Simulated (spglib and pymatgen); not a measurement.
Simulated powder pattern, Cu Kα1, λ = 1.54056 Å (kinematic, ideal powder, no thermal factors, no anomalous dispersion; the 14 strongest lines at most, above 1 %, up to 2θ = 90°):

```tsv
2θ (°)	I/Imax (%)
24.34	17
34.49	100
42.83	48
44.32	2.4
49.29	9.2
49.87	2.6
55.71	4.7
56.11	24
67.32	21
72.74	2.2
73.08	22
78.45	7.8
82.61	6.6
88.27	2.8
```

Q: Pick the candidate that matches the pattern.
A) TbCuGe, P6₃mc (No. 186), a = b = 4.2197 Å, c = 7.3886 Å, α = β = 90.00°, γ = 120.00°
B) TbCuSn, P6₃/mmc (No. 194), a = b = 4.5445 Å, c = 7.5244 Å, α = β = 90.00°, γ = 120.00°
C) Tb3(CuGe)4, Immm (No. 71), a = 4.1926 Å, b = 6.6136 Å, c = 13.8876 Å, α = β = γ = 90.00°
D) Tb(AlGe)2, P-3m1 (No. 164), a = b = 4.2291 Å, c = 6.6725 Å, α = β = 90.00°, γ = 120.00°

A: A, TbCuGe, P6₃mc (No. 186), a = b = 4.2197 Å, c = 7.3886 Å, α = β = 90.00°, γ = 120.00°

Other candidates: Tb3(CuGe)4, DFT-relaxed, Materials Project mp-3852; TbCuSn, DFT-relaxed, Materials Project mp-1019275; Tb(AlGe)2, DFT-relaxed, Materials Project mp-7157.

Structure: Materials Project mp-9387, relaxed with DFT. By spglib and pymatgen, symprec 0.01 Å.
